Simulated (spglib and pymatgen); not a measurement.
## Eu(Ag₂Sb)₂ structure problem

This cell was written in a non-standard basis with a shifted origin.

```xyz
7
Lattice="-2.3604 1.3627 8.2823 4.7207 0.0000 0.0000 2.3604 4.0883 0.0000" Properties=species:S:1:pos:R:3 pbc="T T T"
Ag     3.4745     4.2937     7.1295
Ag     1.1142     2.9309     6.0740
Ag     3.4745     1.5682     1.0170
Ag    -1.2462     1.5682     8.2437
Eu     3.4745     4.2937     3.5455
Sb     1.1142     2.9309     1.6755
Sb     3.4746     1.5682     5.4154
```

Problem. Determine the space group and list the independent atoms.

Solution. Trigonal, point group -3m, Pearson symbol hR7; the primitive cell holds 7 atoms. Sites, in one of the equivalent choices of origin:

Space group R-3m, hexagonal axes (No. 166); a = 4.721 Å, b = 4.721 Å, c = 24.847 Å, α = 90.00°, β = 90.00°, γ = 120.00°

```json
[
 {"atom": "Eu", "site": "3a", "symmetry": "-3m", "x": "0.0000", "y": "0.0000", "z": "0.0000"},
 {"atom": "Ag", "site": "6c", "symmetry": "3m", "x": "0.0000", "y": "0.0000", "z": "0.1442"},
 {"atom": "Ag", "site": "6c", "symmetry": "3m", "x": "0.0000", "y": "0.0000", "z": "0.4351"},
 {"atom": "Sb", "site": "6c", "symmetry": "3m", "x": "0.0000", "y": "0.0000", "z": "0.2581"}
]
```

The structure is the DFT-relaxed one (GGA, GGA+U or r2SCAN) of Materials Project entry mp-1078223. Worked out with spglib and pymatgen to 0.01 Å.
